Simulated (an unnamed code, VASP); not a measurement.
# Cross-check of TaGePt (TaGePt in the AlB2 type) between VASP and the unnamed code

Wanted: the spread between two codes on one cell, functional and k mesh. The cell is generated by rule, not measured, and may not be a known phase. The cell is taken from a series of runs on this material, whose earlier steps may have relaxed, scaled, displaced or heated it; both programs get it as it stands.

Calculated with the unnamed code; plane waves, with VASP 6.6.1 beside it; PBE.

**1. The structure**

It takes space group P-6m2 (No. 187, hexagonal). The conventional cell has a = 4.375 Å, b = 4.375 Å, c = 2.928 Å, α = 90.00°, β = 90.00°, γ = 120.00°. Ta has 6 Pt at 2.92 Å and 6 Ge at 2.92 Å and 2 Ta at 2.93 Å nearest. Ge has 3 Pt at 2.53 Å and 6 Ta at 2.92 Å and 2 Ge at 2.93 Å nearest. Pt has 3 Ge at 2.53 Å and 6 Ta at 2.92 Å and 2 Pt at 2.93 Å nearest. Farther neighbours are not listed.

**2. VASP: zone-centre phonons, PBE**

Second derivatives magnify differences that forces hide, and they need a tight electronic threshold.

Lines of VASP's logs that name or quote its potential files are left out.

Contents of INCAR:

```
SYSTEM = TaGePt
PREC = Accurate
ENCUT = 500
EDIFF = 1E-08
NELM = 120
ISMEAR = 1
SIGMA = 0.2
LREAL = .FALSE.
ALGO = Normal
GGA = PE
NBANDS = 23
LASPH = .TRUE.
LORBIT = 11
LWAVE = .FALSE.
LCHARG = .FALSE.
ISIF = 2
IBRION = 8
GGA_COMPAT = .FALSE.
```

Contents of POSCAR:

```
TaGePt
1.0
    4.3745863277      0.0000032018      0.0000000000
   -2.1872959367      3.7885012900      0.0000000000
    0.0000000000      0.0000000000      2.9283190932
Ta Ge Pt
1 1 1
Direct
    0.0000000000      0.0000000000      0.0000000000
    0.3333333333      0.6666666667      0.5000000000
    0.6666666667      0.3333333333      0.5000000000
```

Contents of KPOINTS:

```
Automatic mesh
0
Gamma
4 4 6
0 0 0
```

The projector-augmented-wave data sets are Ta_pv, Ge_d and Pt (PBE family, release 64).

On the command line:

```bash
$ mpirun -np 1 vasp_std
```

Numbers of over 12 decimals in the logs are rounded to 6 here.

The program printed:

```text
[banner, memory and clock lines left out]
running    1 mpi-ranks, on    1 nodes
 distrk:  each k-point on    1 cores,    1 groups
 distr:  one band on    1 cores,    1 groups

 POSCAR found type information on POSCAR TaGePt
 POSCAR found :  3 types and       3 ions
 LDA part: xc-table for (Slater+PW92), standard interpolation
 POSCAR, INCAR and KPOINTS ok, starting setup
 FFT: planning ... GRIDC
 FFT: planning ... GRID_SOFT
 FFT: planning ... GRID
 WAVECAR not read
 entering main loop
       N       E                     dE             d eps       ncg     rms          rms(c)
DAV:   1     0.289619185738E+03    0.28962E+03   -0.17221E+04   882   0.318E+03
DAV:   2     0.522303915106E+01   -0.28440E+03   -0.27373E+03   792   0.707E+02
DAV:   3    -0.240221073749E+02   -0.29245E+02   -0.28315E+02   876   0.134E+02
DAV:   4    -0.248971254748E+02   -0.87502E+00   -0.87384E+00   863   0.241E+01
DAV:   5    -0.249152014261E+02   -0.18076E-01   -0.18075E-01   929   0.397E+00    0.169E+01
DAV:   6    -0.237780808319E+02    0.11371E+01   -0.32239E+00   876   0.125E+01    0.746E+00
DAV:   7    -0.236381893674E+02    0.13989E+00   -0.64523E-01   918   0.677E+00    0.290E+00
DAV:   8    -0.235902083797E+02    0.47981E-01   -0.17975E-01   813   0.317E+00    0.146E+00
DAV:   9    -0.235847996757E+02    0.54087E-02   -0.12347E-02   908   0.813E-01    0.324E-01
DAV:  10    -0.235844030417E+02    0.39663E-03   -0.19412E-03   956   0.563E-01    0.796E-02
DAV:  11    -0.235843950032E+02    0.80385E-05   -0.15317E-04   814   0.952E-02    0.200E-02
DAV:  12    -0.235843908243E+02    0.41789E-05   -0.22083E-05   955   0.781E-02    0.753E-03
DAV:  13    -0.235843909821E+02   -0.15776E-06   -0.87841E-07   902   0.784E-03    0.402E-03
DAV:  14    -0.235843912201E+02   -0.23802E-06   -0.45425E-07   980   0.105E-02    0.467E-04
DAV:  15    -0.235843911986E+02    0.21519E-07   -0.17557E-08   620   0.123E-03    0.121E-04
DAV:  16    -0.235843911979E+02    0.66211E-09   -0.23169E-09   459   0.490E-04
   1 F= -.23584391E+02 E0= -.23586698E+02  d E =0.691961E-02
 Linear response reoptimize wavefunctions to high precision
DAV:   1    -0.235843911970E+02    0.92768E-09   -0.37587E-10   445   0.212E-04
DAV:   2    -0.235843911969E+02    0.10186E-09   -0.10719E-10   473   0.102E-04
DAV:   3    -0.235843911969E+02   -0.47294E-10   -0.34431E-11   438   0.604E-05
 Linear response DOF=           6
 Linear response progress:
  Degree of freedom:   1/  6
       N       E                     dE             d eps       ncg     rms          rms(c)
RMM:   1    -0.164711417945E+00   -0.16471E+00    0.12620E+01  2247   0.217E+01
RMM:   2    -0.197506741511E+00   -0.32795E-01   -0.83253E-02  3396   0.165E+00    0.967E-02
RMM:   3    -0.197392072299E+00    0.11467E-03   -0.24938E-03  3738   0.197E-01    0.533E-02
RMM:   4    -0.196880043297E+00    0.51203E-03   -0.53282E-04  3893   0.985E-02    0.160E-02
RMM:   5    -0.196751310766E+00    0.12873E-03   -0.19478E-04  4048   0.322E-02    0.727E-03
RMM:   6    -0.196683079153E+00    0.68232E-04   -0.74420E-05  3886   0.163E-02    0.117E-03
RMM:   7    -0.196680788635E+00    0.22905E-05   -0.35843E-05  4043   0.841E-03    0.695E-04
RMM:   8    -0.196683185259E+00   -0.23966E-05   -0.20558E-05  4035   0.527E-03    0.616E-04
RMM:   9    -0.196685747455E+00   -0.25622E-05   -0.11210E-05  3981   0.368E-03    0.493E-04
RMM:  10    -0.196694500208E+00   -0.87528E-05   -0.55485E-06  3695   0.328E-03    0.275E-04
RMM:  11    -0.196691511763E+00    0.29884E-05   -0.50604E-06  3662   0.215E-03    0.175E-04
RMM:  12    -0.196691662248E+00   -0.15049E-06   -0.45318E-06  4043   0.134E-03    0.209E-04
RMM:  13    -0.196692386804E+00   -0.72456E-06   -0.29616E-06  3776   0.103E-03    0.179E-04
RMM:  14    -0.196692681288E+00   -0.29448E-06   -0.21413E-06  4068   0.725E-04    0.201E-04
 first order change of Fermi-energy  -0.50744E-04
 force on displaced ion       1 direction 1 :  -9.993   0.003   0.000
 Linear response progress:
  Degree of freedom:   2/  6
       N       E                     dE             d eps       ncg     rms          rms(c)
RMM:   1    -0.125208942671E+00   -0.12521E+00    0.14129E+01  1062   0.206E+01
RMM:   2    -0.154194819074E+00   -0.28986E-01   -0.44283E-02  1546   0.132E+00    0.131E-01
RMM:   3    -0.152939778891E+00    0.12550E-02   -0.22302E-03  1694   0.206E-01    0.630E-02
RMM:   4    -0.151961632409E+00    0.97815E-03   -0.44462E-04  1699   0.101E-01    0.262E-02
RMM:   5    -0.151616743481E+00    0.34489E-03   -0.71670E-05  1752   0.322E-02    0.548E-03
RMM:   6    -0.151598634802E+00    0.18109E-04   -0.23976E-05  1709   0.107E-02    0.114E-03
RMM:   7    -0.151600181088E+00   -0.15463E-05   -0.35390E-06  1770   0.401E-03    0.768E-04
RMM:   8    -0.151603709475E+00   -0.35284E-05   -0.66397E-08  1692   0.208E-03    0.166E-04
RMM:   9    -0.151604343021E+00   -0.63355E-06   -0.31831E-07  1804   0.106E-03    0.709E-05
RMM:  10    -0.151605374474E+00   -0.10315E-05   -0.74501E-07  1758   0.674E-04    0.175E-05
RMM:  11    -0.151605500266E+00   -0.12579E-06   -0.29706E-07  1799   0.398E-04    0.109E-05
RMM:  12    -0.151605601423E+00   -0.10116E-06   -0.26074E-07  1811   0.259E-04    0.566E-06
RMM:  13    -0.151605657455E+00   -0.56032E-07   -0.13180E-07  1663   0.183E-04    0.352E-06
RMM:  14    -0.151605772942E+00   -0.11549E-06   -0.86819E-08  1722   0.134E-04    0.331E-06
[...]
RMM:   7    -0.199052188896E+00   -0.82739E-06   -0.15581E-06  3862   0.321E-03    0.542E-04
RMM:   8    -0.199052736963E+00   -0.54807E-06   -0.12241E-06  4035   0.157E-03    0.205E-04
RMM:   9    -0.199053069168E+00   -0.33221E-06   -0.11102E-06  4076   0.798E-04    0.945E-05
RMM:  10    -0.199053265484E+00   -0.19632E-06   -0.68010E-07  4088   0.455E-04    0.360E-05
RMM:  11    -0.199053360848E+00   -0.95365E-07   -0.10491E-06  4191   0.268E-04    0.108E-05
RMM:  12    -0.199053342359E+00    0.18489E-07   -0.64952E-07  4062   0.166E-04    0.471E-06
RMM:  13    -0.199053339350E+00    0.30092E-08   -0.47178E-07  4106   0.109E-04    0.339E-06
RMM:  14    -0.199053348304E+00   -0.89536E-08   -0.32102E-07  3842   0.757E-05    0.108E-06
RMM:  15    -0.199053346066E+00    0.22380E-08   -0.25490E-07  3617   0.544E-05    0.152E-06
RMM:  16    -0.199053342864E+00    0.32015E-08   -0.19339E-07  3003   0.402E-05    0.200E-06
RMM:  17    -0.199053341871E+00    0.99376E-09   -0.15756E-07  2686   0.310E-05    0.241E-06
RMM:  18    -0.199053338732E+00    0.31384E-08   -0.12465E-07  2513   0.248E-05    0.303E-06
RMM:  19    -0.199053335770E+00    0.29625E-08   -0.10054E-07  3000   0.207E-05    0.392E-06
RMM:  20    -0.199053333223E+00    0.25464E-08   -0.81320E-08  2684   0.177E-05    0.470E-06
 first order change of Fermi-energy  -0.12603E-03
 force on displaced ion       2 direction 1 : -12.079  -0.003   0.000
 Linear response progress:
  Degree of freedom:   4/  6
       N       E                     dE             d eps       ncg     rms          rms(c)
RMM:   1    -0.179047245945E+00   -0.17905E+00    0.88422E+00   926   0.616E+01
RMM:   2    -0.184976081555E+00   -0.59288E-02   -0.98371E-03  1496   0.583E-01    0.419E-02
RMM:   3    -0.185019835564E+00   -0.43754E-04   -0.33945E-04  1546   0.139E-01    0.253E-02
RMM:   4    -0.185064179107E+00   -0.44344E-04   -0.59756E-05  1656   0.494E-02    0.469E-03
RMM:   5    -0.185047903377E+00    0.16276E-04   -0.45204E-06  1638   0.137E-02    0.224E-03
RMM:   6    -0.185043424418E+00    0.44790E-05   -0.86470E-07  1760   0.543E-03    0.624E-04
RMM:   7    -0.185042579880E+00    0.84454E-06   -0.17041E-07  1677   0.185E-03    0.387E-04
RMM:   8    -0.185041635194E+00    0.94469E-06   -0.10537E-07  1730   0.965E-04    0.127E-04
RMM:   9    -0.185041286466E+00    0.34873E-06   -0.24342E-07  1761   0.495E-04    0.293E-05
RMM:  10    -0.185041442671E+00   -0.15620E-06   -0.45364E-07  1754   0.293E-04    0.169E-05
RMM:  11    -0.185041523530E+00   -0.80860E-07   -0.37544E-07  1810   0.190E-04    0.138E-05
RMM:  12    -0.185041756676E+00   -0.23315E-06   -0.29020E-07  1717   0.144E-04    0.390E-06
RMM:  13    -0.185041723791E+00    0.32885E-07   -0.22963E-07  1711   0.102E-04    0.333E-06
RMM:  14    -0.185041736133E+00   -0.12342E-07   -0.18452E-07  1505   0.777E-05    0.409E-06
RMM:  15    -0.185041706503E+00    0.29630E-07   -0.15167E-07  1415   0.619E-05    0.994E-06
RMM:  16    -0.185041753074E+00   -0.46571E-07   -0.12761E-07  1511   0.503E-05    0.513E-06
RMM:  17    -0.185041768690E+00   -0.15616E-07   -0.10867E-07  1426   0.407E-05    0.477E-06
RMM:  18    -0.185041755747E+00    0.12943E-07   -0.94184E-08  1023   0.331E-05    0.787E-06
RMM:  19    -0.185041768530E+00   -0.12783E-07   -0.78691E-08   881   0.274E-05    0.714E-06
RMM:  20    -0.185041783706E+00   -0.15176E-07   -0.64852E-08  1432   0.236E-05    0.587E-06
RMM:  21    -0.185041791887E+00   -0.81808E-08   -0.49103E-08  1084   0.196E-05    0.548E-06
 first order change of Fermi-energy  -0.11300E-03
 force on displaced ion       2 direction 3 :  -0.000  -0.000  -1.511
 Linear response progress:
  Degree of freedom:   5/  6
       N       E                     dE             d eps       ncg     rms          rms(c)
RMM:   1    -0.265251766992E+00   -0.26525E+00   -0.26291E-01  3892   0.257E+00
RMM:   2    -0.258953473214E+00    0.62983E-02   -0.17488E-02  3320   0.646E-01    0.134E-01
RMM:   3    -0.259196962302E+00   -0.24349E-03   -0.30860E-04  3368   0.118E-01    0.805E-02
RMM:   4    -0.259549204920E+00   -0.35224E-03   -0.35604E-04  3701   0.957E-02    0.120E-02
RMM:   5    -0.259522559516E+00    0.26645E-04   -0.95576E-06  3720   0.176E-02    0.843E-03
RMM:   6    -0.259471065455E+00    0.51494E-04   -0.46516E-06  3725   0.108E-02    0.184E-03
RMM:   7    -0.259468411391E+00    0.26541E-05   -0.16840E-07  3645   0.312E-03    0.648E-04
RMM:   8    -0.259464393773E+00    0.40176E-05   -0.12484E-06  3797   0.925E-04    0.443E-04
RMM:   9    -0.259461315714E+00    0.30781E-05   -0.46580E-07  3871   0.325E-04    0.208E-04
RMM:  10    -0.259459517099E+00    0.17986E-05   -0.58163E-08  3817   0.289E-04    0.356E-05
RMM:  11    -0.259459531326E+00   -0.14227E-07   -0.12836E-07  3994   0.792E-05    0.172E-05
RMM:  12    -0.259459607865E+00   -0.76539E-07   -0.42482E-08  3899   0.230E-05    0.875E-06
RMM:  13    -0.259459648510E+00   -0.40645E-07    0.52985E-09  3587   0.169E-05    0.151E-06
RMM:  14    -0.259459663824E+00   -0.15314E-07    0.11694E-09  3023   0.111E-05    0.997E-07
RMM:  15    -0.259459665849E+00   -0.20246E-08    0.95823E-09  2495   0.980E-06    0.470E-07
 first order change of Fermi-energy   0.19897E-03
 force on displaced ion       3 direction 1 : -13.899   0.004   0.000
 Linear response progress:
  Degree of freedom:   6/  6
       N       E                     dE             d eps       ncg     rms          rms(c)
RMM:   1    -0.245931039237E+00   -0.24593E+00   -0.26833E-01  1595   0.233E+00
RMM:   2    -0.242002648688E+00    0.39284E-02   -0.13812E-02  1538   0.498E-01    0.147E-01
RMM:   3    -0.241610573513E+00    0.39208E-03   -0.56273E-04  1558   0.114E-01    0.827E-02
RMM:   4    -0.241771960392E+00   -0.16139E-03   -0.10874E-03  1639   0.125E-01    0.216E-02
RMM:   5    -0.241722258981E+00    0.49701E-04   -0.85229E-05  1549   0.410E-02    0.122E-02
RMM:   6    -0.241752570152E+00   -0.30311E-04   -0.96223E-06  1678   0.148E-02    0.206E-03
RMM:   7    -0.241744494683E+00    0.80755E-05   -0.11481E-06  1681   0.393E-03    0.252E-03
RMM:   8    -0.241720802672E+00    0.23692E-04   -0.20017E-07  1668   0.216E-03    0.862E-04
RMM:   9    -0.241713885008E+00    0.69177E-05   -0.11171E-08  1597   0.115E-03    0.954E-05
RMM:  10    -0.241711922469E+00    0.19625E-05   -0.53968E-09  1671   0.253E-04    0.410E-05
RMM:  11    -0.241711916632E+00    0.58373E-08    0.39033E-08  1778   0.665E-05    0.393E-05
 first order change of Fermi-energy   0.12959E-02
 force on displaced ion       3 direction 3 :   0.000  -0.000  -3.573
 Linear response finished
```

OUTCAR, selected parts (step 2):

```text
ion  position               nearest neighbor table
   1  0.000  0.000  0.000-   2 2.92   3 2.92   2 2.92   3 2.92   3 2.92   3 2.92   2 2.92   2 2.92
                             3 2.92   3 2.92   2 2.92   2 2.92
   2  0.333  0.667  0.500-   3 2.53   3 2.53   3 2.53   1 2.92   1 2.92   1 2.92   1 2.92   1 2.92
                             1 2.92
   3  0.667  0.333  0.500-   2 2.53   2 2.53   2 2.53   1 2.92   1 2.92   1 2.92   1 2.92   1 2.92
                             1 2.92

  LATTYP: Found a hexagonal cell.
 ALAT       =     4.3745863277
 C/A-ratio  =     0.6693933720

 Subroutine GETGRP returns: Found 12 space group operations
 (whereof 12 operations were pure point group operations)

The static configuration has the point symmetry D_3h.

 Found     16 irreducible k-points:

   k-points           NKPTS =     16   k-points in BZ     NKDIM =     16   number of bands    NBANDS=     23

   dimension x,y,z NGX =    32 NGY =   32 NGZ =   24
   dimension x,y,z NGXF=    64 NGYF=   64 NGZF=   48

   ENCUT  =  500.0 eV  36.75 Ry    6.06 a.u.   7.98  7.98  5.34*2*pi/ulx,y,z

   NELECT =      35.0000    total number of electrons

 k-points in reciprocal lattice and weights: Automatic mesh
   0.00000000  0.00000000  0.00000000       0.010
   0.25000000  0.00000000  0.00000000       0.062
   0.50000000  0.00000000  0.00000000       0.031
   0.25000000  0.25000000  0.00000000       0.062
   0.00000000  0.00000000  0.16666667       0.021
   0.25000000  0.00000000  0.16666667       0.125
   0.50000000  0.00000000  0.16666667       0.062
   0.25000000  0.25000000  0.16666667       0.125
   0.00000000  0.00000000  0.33333333       0.021
[...]
0.50000000  0.00000000  0.50000000       0.031
   0.25000000  0.25000000  0.50000000       0.062

 average (electrostatic) potential at core
       1 -34.4312       2 -70.4877       3 -65.7053

  Total        0.0381391      0.0381391     -0.3490892     -0.0000000      0.0000000      0.0000000
  in kB        1.2590937      1.2590937    -11.5245514     -0.0000000      0.0000000      0.0000000
  external PRESSURE =      -3.0021213 kB  Pullay stress =       0.0000000 kB

  energy-cutoff  :      500.00
  volume of cell :       48.53
      direct lattice vectors                 reciprocal lattice vectors
     4.374586328  0.000003202  0.000000000     0.228592946  0.131978422  0.000000000
    -2.187295937  3.788501290  0.000000000    -0.000000193  0.263956510  0.000000000
     0.000000000  0.000000000  2.928319093     0.000000000  0.000000000  0.341492839

 POSITION                                       TOTAL-FORCE (eV/Angst)
 -----------------------------------------------------------------------------------
      0.00000      0.00000      0.00000         0.000000     -0.000000      0.000000
     -0.00000      2.52567      1.46416         0.000000     -0.000000      0.000000
      2.18729      1.26284      1.46416        -0.000000      0.000000      0.000000
 -----------------------------------------------------------------------------------
    total drift:                                0.000001     -0.000000     -0.000000

 Eigenvectors and eigenvalues of the dynamical matrix
 ----------------------------------------------------

   1 f  =    7.049244 THz    44.291706 2PiTHz  235.137469 cm-1    29.153317 meV
             X         Y         Z           dx          dy          dz
      0.000000  0.000000  0.000000    -0.009537    0.123979    0.000000
     -0.000002  2.525669  1.464160     0.068709   -0.893191   -0.000000
      2.187292  1.262836  1.464160    -0.032723    0.425389   -0.000000

   2 f  =    7.049244 THz    44.291706 2PiTHz  235.137468 cm-1    29.153317 meV
             X         Y         Z           dx          dy          dz
      0.000000  0.000000  0.000000    -0.123979   -0.009537   -0.000000
     -0.000002  2.525669  1.464160     0.893191    0.068709   -0.000000
      2.187292  1.262836  1.464160    -0.425389   -0.032723    0.000000

   3 f  =    4.677214 THz    29.387803 2PiTHz  156.015067 cm-1    19.343394 meV
             X         Y         Z           dx          dy          dz
      0.000000  0.000000  0.000000    -0.058505    0.760567   -0.000000
     -0.000002  2.525669  1.464160     0.014471   -0.188117   -0.000000
      2.187292  1.262836  1.464160     0.047435   -0.616658   -0.000000

   4 f  =    4.677214 THz    29.387803 2PiTHz  156.015067 cm-1    19.343394 meV
             X         Y         Z           dx          dy          dz
      0.000000  0.000000  0.000000     0.760567    0.058505   -0.000000
     -0.000002  2.525669  1.464160    -0.188117   -0.014471   -0.000000
      2.187292  1.262836  1.464160    -0.616658   -0.047435   -0.000000

   5 f  =    3.132411 THz    19.681518 2PiTHz  104.485979 cm-1    12.954604 meV
             X         Y         Z           dx          dy          dz
      0.000000  0.000000  0.000000    -0.000000   -0.000000   -0.771714
     -0.000002  2.525669  1.464160    -0.000000   -0.000000    0.298354
      2.187292  1.262836  1.464160    -0.000000   -0.000000    0.561643

   6 f  =    2.365861 THz    14.865145 2PiTHz   78.916638 cm-1     9.784412 meV
             X         Y         Z           dx          dy          dz
      0.000000  0.000000  0.000000    -0.000000    0.000000   -0.026096
     -0.000002  2.525669  1.464160    -0.000000    0.000000    0.867529
      2.187292  1.262836  1.464160    -0.000000    0.000000   -0.496702

   7 f/i=    0.003379 THz     0.021228 2PiTHz    0.112696 cm-1     0.013972 meV
             X         Y         Z           dx          dy          dz
      0.000000  0.000000  0.000000    -0.630262   -0.073638   -0.000000
     -0.000002  2.525669  1.464160    -0.399638   -0.046693   -0.000000
      2.187292  1.262836  1.464160    -0.655432   -0.076579   -0.000000

   8 f/i=    0.003379 THz     0.021228 2PiTHz    0.112696 cm-1     0.013972 meV
             X         Y         Z           dx          dy          dz
      0.000000  0.000000  0.000000    -0.073638    0.630262    0.000000
     -0.000002  2.525669  1.464160    -0.046693    0.399638    0.000000
      2.187292  1.262836  1.464160    -0.076579    0.655432    0.000000

   9 f/i=    0.011630 THz     0.073073 2PiTHz    0.387933 cm-1     0.048098 meV
             X         Y         Z           dx          dy          dz
      0.000000  0.000000  0.000000    -0.000000    0.000000   -0.635435
     -0.000002  2.525669  1.464160    -0.000000    0.000000   -0.397968
      2.187292  1.262836  1.464160    -0.000000    0.000000   -0.661698

 ELASTIC MODULI CONTR FROM IONIC RELAXATION (kBar)
 Direction    XX          YY          ZZ          XY          YZ          ZX
 --------------------------------------------------------------------------------
 XX        -133.1169    133.1169      0.0000      0.0000     -0.0000     -0.0000
 YY         133.1169   -133.1169     -0.0000      0.0000      0.0000      0.0000
 ZZ           0.0000     -0.0000     -0.0000     -0.0000     -0.0000     -0.0000
 XY           0.0000      0.0000     -0.0000   -133.1169      0.0000      0.0000
 YZ          -0.0000      0.0000     -0.0000      0.0000     -0.0000     -0.0000
 ZX          -0.0000      0.0000     -0.0000      0.0000     -0.0000     -0.0000
 --------------------------------------------------------------------------------
```

[end of part 1 of 2]

[Lines on the potential files, build, host, timing and source positions are cut from VASP's logs without a mark.]

[Logs are printed without paths, hosts, clocks, repeated set-up lines and the standing remarks that a program may print on its own settings, such as how far it seeks lower states.]

[Hosts, paths, dates, database ids (printed as entryN), source tags and the programs' standing remarks are cut or masked in the printed files.]

[VASP runs that did not converge can be left out without a line of their own.]
